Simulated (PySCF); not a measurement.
Gas-phase reaction: SnI4 + Cl2 → SnI2 + 2 ICl

Energies from PySCF (xtb for GFN2), thermal terms from the rigid-rotor harmonic-oscillator model, ideal gas at 1 bar. † marks an energy on the PBE0/def2-TZVP geometry and frequencies; other levels use their own. CCSD(T) freezes the core. All species are closed-shell singlets. I, Sn: scalar-relativistic def2 core potential, no spin-orbit coupling. CCSD(T) isn't extrapolated to the basis-set limit.

| level | ΔH°(298 K), kJ |
|---|---|
| BLYP/def2-TZVP† | 74 |
| CCSD(T)/def2-SVP† | ? |
| GFN2-xTB | ? |
| M06-2X/def2-TZVP† | 167 |
| PBE/def2-SVP | ? |
| PBE0/def2-QZVP† | ? |
| PBE0/def2-SVP† | 148 |
| r2SCAN/def2-TZVP† | 149 |

Question: What belongs in the gaps?

Answer: 
- CCSD(T)/def2-SVP†, ΔH°(298 K), kJ: 167
- GFN2-xTB, ΔH°(298 K), kJ: 18
- PBE/def2-SVP, ΔH°(298 K), kJ: 125
- PBE0/def2-QZVP†, ΔH°(298 K), kJ: 140
